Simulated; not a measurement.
SiF, multiplicity 2 (the spin of the measured ground state), most abundant isotopes (18.9984 and 27.9769 u). Constants from fifth-degree fits in 1/R to seven points on the lowest solution found; no spin–orbit coupling, no relativity up to Kr; ω_e x_e and α_e move by some per cent with the fit.

Frozen-core correlation.

The values were computed with an electronic-structure code (Gaussian orbitals). Each number belongs to the level named beside it.

Total energies (hartree; each atom in its lowest state at that level) and vibrational constants (cm⁻¹):

```tsv
level	E(SiF) at r_e	E(F)	E(Si)	ω_e	ω_e x_e
PBE/def2-TZVPP	-389.123401	-99.669123	-289.222893	807	4.6
B3LYP/def2-TZVPP	-389.386167	-99.770147	-289.392085	834	4.8
wB97M-V/def2-TZVPP	-389.324958	-99.745271	-289.352501	848	4.6
CCSD(T)/def2-QZVPP	-388.812160	-99.651180	-288.938388	857	4.7
```

### Question
Work out D_e and D₀ in eV.

### Answer

D_e = E(F) + E(Si) − E(molecule), times 27.2114 eV; D₀ = D_e − (ω_e/2 − ω_e x_e/4)/8065.54.
- PBE/def2-TZVPP: D_e = 6.296, zero point 0.050, D₀ = 6.246 eV
- B3LYP/def2-TZVPP: D_e = 6.094, zero point 0.052, D₀ = 6.042 eV
- wB97M-V/def2-TZVPP: D_e = 6.182, zero point 0.052, D₀ = 6.130 eV
- CCSD(T)/def2-QZVPP: D_e = 6.057, zero point 0.053, D₀ = 6.004 eV
No counterpoise correction is made.

The program is a code for electronic structure.
